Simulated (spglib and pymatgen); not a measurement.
## Zn structure problem

An unreduced description of a crystal follows.

```
CELL_PARAMETERS angstrom
      0.00000     3.92955     0.00000
      0.00000     1.96478     1.96478
      1.96478    -1.96478     0.00000
ATOMIC_POSITIONS crystal
  Zn 0.66644 0.94146 0.33185
```

Task: What is the symmetry of this crystal? Give space group, standard cell and sites.

Result: Cubic, point group m-3m, Pearson symbol cF4, fcc (Cu type) structure; the primitive cell holds 1 atom. Sites, in one of the equivalent choices of origin:

Space group Fm-3m (No. 225); a = b = c = 3.930 Å, α = β = γ = 90.00°

```tsv
atom	site	symmetry	x	y	z
Zn	4a	m-3m	0.0000	0.0000	0.0000
```

Coordinates from mp-2646972 of the Materials Project (computed, not measured). (spglib and pymatgen; tolerance 0.01 Å.)
